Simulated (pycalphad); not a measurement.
An equivalent pycalphad script:

```python
from pycalphad import Database, equilibrium, calculate, variables as v
import numpy as np
db = Database('COST507.tdb')
comps = ['CU', 'NI', 'VA']
phases = ['FCC_A1', 'LIQUID']
eq = equilibrium(db, comps, phases, {v.X('NI'): 0.0959, v.T: np.arange(1950, 499, -75), v.P: 101325, v.N: 1}, output=['HM', 'SM'])
```

Computed with pycalphad from the COST 507 light-alloy database (1999), at 1 atm. The database dates from 1999; later assessments differ in places, in temperatures and in the compounds included. Amounts are mole fractions of atoms. Kinetics are ignored, which matters at the lower temperatures.

Results at three of the temperatures:

```
T = 1650.00 K, P = 101325 Pa, N = 1 mol of atoms
G = -99523 J/mol, H = 53595 J/mol, S = 92.80 J/(mol K)  (SER reference)
chemical potentials (J/mol): Cu -97994, Ni -113937
phase             fraction      x(Cu)      x(Ni)
LIQUID              1.0000     0.9041     0.0959
```

```
T = 1500.00 K, P = 101325 Pa, N = 1 mol of atoms
G = -85830 J/mol, H = 48766 J/mol, S = 89.73 J/(mol K)  (SER reference)
chemical potentials (J/mol): Cu -84597, Ni -97450
phase             fraction      x(Cu)      x(Ni)
LIQUID              1.0000     0.9041     0.0959
```

```
T = 1425.00 K, P = 101325 Pa, N = 1 mol of atoms
G = -79161 J/mol, H = 46366 J/mol, S = 88.09 J/(mol K)  (SER reference)
chemical potentials (J/mol): Cu -78073, Ni -89421
phase             fraction      x(Cu)      x(Ni)
LIQUID              1.0000     0.9041     0.0959
```

Changes of the phase set, refined by bisection:

```tsv
T (°C)	phases above	phases below
1140.5	LIQUID	FCC_A1 + LIQUID
1121.9	FCC_A1 + LIQUID	FCC_A1
```

FCC_A1 is fcc.
